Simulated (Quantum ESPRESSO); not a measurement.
# Habitual settings against a tight run: LaAu3 (P1, 8 atoms in the cell)

Self-consistent single point.

```yaml
crystal:
  lattice:
    - [6.68087, 0.00000, 0.00000]
    - [-3.34043, 5.78580, 0.00000]
    - [0.00000, 0.00000, 4.69999]
  atoms:
    - { symbol: La, position: [0.66824, 0.32525, 0.26079] }
    - { symbol: La, position: [0.33303, 0.66797, 0.76003] }
    - { symbol: Au, position: [0.15782, 0.84747, 0.25987] }
    - { symbol: Au, position: [0.85173, 0.16267, 0.73245] }
    - { symbol: Au, position: [0.30154, 0.15821, 0.73750] }
    - { symbol: Au, position: [0.70545, 0.85104, 0.23992] }
    - { symbol: Au, position: [0.14263, 0.29089, 0.25644] }
    - { symbol: Au, position: [0.83956, 0.69651, 0.75300] }
```

Computed with PBEsol, GBRV 1.5 ultrasoft (PBESOL) pseudopotentials (plane waves; Quantum ESPRESSO).

Base settings: ecutwfc = 40 Ry; ecutrho = 320 Ry; occupations = smearing; smearing = mp; degauss = 0.019992 Ry; potentials = {La: la_pbesol_v1.uspp.F.UPF, Au: au_pbesol_v1.uspp.F.UPF}; K_POINTS = automatic 3 3 4 0 0 0; conv_thr = 1e-10 Ry; mixing_beta = 0.4.

Tight run (finer mesh or higher cutoff; not a proven limit): ecutwfc: 40 Ry → 56 Ry; ecutrho: 320 Ry → 448 Ry; conv_thr: 1e-10 Ry → 7.3e-11 Ry; K_POINTS: automatic 3 3 4 0 0 0 → automatic 5 5 6 0 0 0. It gave Fermi level (on the code's own zero) 12.90 eV; pressure -3.57 GPa; largest force (vector length) 0.671 eV/Å.

Quick runs, as changes from the base:
- A: the base itself
- B: ecutwfc: 40 Ry → 32 Ry; ecutrho: 320 Ry → 256 Ry; smearing: mp → gauss; degauss: 0.019992 Ry → 0.0099958 Ry; K_POINTS: automatic 3 3 4 0 0 0 → automatic 2 2 2 0 0 0
- C: ecutwfc: 40 Ry → 24 Ry; ecutrho: 320 Ry → 192 Ry; smearing: mp → fd; degauss: 0.019992 Ry → 0.0099958 Ry; K_POINTS: automatic 3 3 4 0 0 0 → automatic 1 1 1 0 0 0

Energies are extrapolated to zero smearing width, which holds to low order in the width alone (under cold and Methfessel-Paxton smearing the free energy itself is taken).

The count of work is k-points × plane waves × bands × iterations; it is no time. Core times come from one kind of shared machine and are given to one figure; runs under 30 s give none.

The starting cell comes from a database of computed structures (which also holds hypothetical and non-ambient phases and stackings), without a prior relaxation at this level. Its atoms were displaced at random from the sites of space group no. 194. In the base run, with a pressure of about -4 GPa the cell is away from its equilibrium volume at this level. Without a gap this mesh is coarse (it stands for a supercell whose shortest vector is 19 Å).

| run | energy less tight (meV/atom) | pressure less tight (GPa) | largest miss in a force vector (eV/Å) | count of work / tight | core time / tight (rough) |
|---|---|---|---|---|---|
| A | 17.8 | -0.05 | 0.111 | 0.16 | 0.1 |
| B | 45.3 | -0.29 | 0.314 | 0.048 | 0.1 |
| C | 383.2 | -0.10 | 0.368 | 0.0038 | 0.05 |

Among the runs at the tight run's level, the energy misses run from 17.8 to 383.2 meV/atom.

Left out of this page: 1 run of the series stopped by limits of time or memory.
